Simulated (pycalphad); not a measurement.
Source of the numbers: pycalphad with the COST 507 light-alloy database (1999); pressure 1 atm. These are 1990s assessments: newer ones move some temperatures and phases. Kinetics are ignored, which matters at the lower temperatures.

# Ce-1.24Al (at.%): equilibrium cooling sequence

```
T (K)         phases above        phases below
------  ------------------  ------------------
1050.9              LIQUID     BCC_A2 + LIQUID
1000.0     BCC_A2 + LIQUID     FCC_A1 + LIQUID
857.5      FCC_A1 + LIQUID  AL_CEND3H + FCC_A1
523.1   AL_CEND3H + FCC_A1  AL_CEND3L + FCC_A1
```

Changes were sought between steps of 40 K, so a narrower field can be missed.

Database names, with the compositions (at.%) that they take in these runs: AL_CEND3H: Ce 75 Al 25; AL_CEND3L: Ce 75 Al 25. FCC_A1 is fcc; BCC_A2 is bcc.
